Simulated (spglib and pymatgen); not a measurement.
A powder of RbGdTe4 is tetragonal.

Simulated powder pattern, Ag Kα, λ = 0.560885 Å (kinematic, ideal powder, no thermal factors, no anomalous dispersion; the 18 strongest lines at most, above 1 %, up to 2θ = 30°):

```csv
2θ (°),I/Imax (%)
3.52,57
9.64,85
10.57,11
10.99,100
11.67,37
12.45,13
12.57,25
14.73,49
14.85,19
17.56,27
19.97,28
20.45,17
21.05,22
21.50,11
23.07,12
23.69,12
25.48,15
29.01,9.2
```

### Question
What lattice and cell parameters give these lines?

### Answer
Centring P, a = 6.917 Å, b = 6.917 Å, c = 9.138 Å, α = 90.00°, β = 90.00°, γ = 90.00°. Lines: 3.52° (001), 9.64° (112), 10.57° (003), 10.99° (211), 11.67° (202), 12.45° (113), 12.57° (212), 14.73° (310), 14.85° (213), 17.56° (214), 19.97° (402), 20.45° (314), 21.05° (332), 21.50° (403), 23.07° (315), 23.69° (216), 25.48° (521), 29.01° (524). The structure behind the pattern has space group P4/nbm, origin choice 1 (No. 125); the lines alone need not fix it.

Structure: Materials Project mp-19914, relaxed with DFT. (spglib and pymatgen; tolerance 0.01 Å.)
